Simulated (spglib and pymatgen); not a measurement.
**Ca5Si3 in I4/mcm**

Space group I4/mcm (No. 140); a = b = 7.654 Å, c = 14.776 Å, α = β = γ = 90.00°

```
atom  site  symmetry       x       y       z
----  ----  --------  ------  ------  ------
Ca     16l       ..m  0.3194  0.1806  0.1390
Ca      4c     4/m..  0.0000  0.0000  0.0000
Si      8h      m.2m  0.1121  0.3879  0.0000
Si      4a       422  0.0000  0.0000  0.2500
```

Question: How many optical modes are there at Γ, of which symmetry, and which show in IR and Raman spectra?

Answer: Point group 4/mmm, 16 atoms in the primitive cell, 48 modes. Γ = 3A1g + 3A2g + 2B1g + 3B2g + 5Eg + 2A1u + 5A2u + 3B1u + B2u + 8Eu. Acoustic: A2u + Eu. IR active: 4A2u + 7Eu. Raman active: 3A1g + 2B1g + 3B2g + 5Eg. Silent: 3A2g + 2A1u + 3B1u + B2u. (Labels as in phonopy's character tables, standard setting.)

Structure: Materials Project mp-793, relaxed with DFT. Analysis: spglib and pymatgen, 0.01 Å.
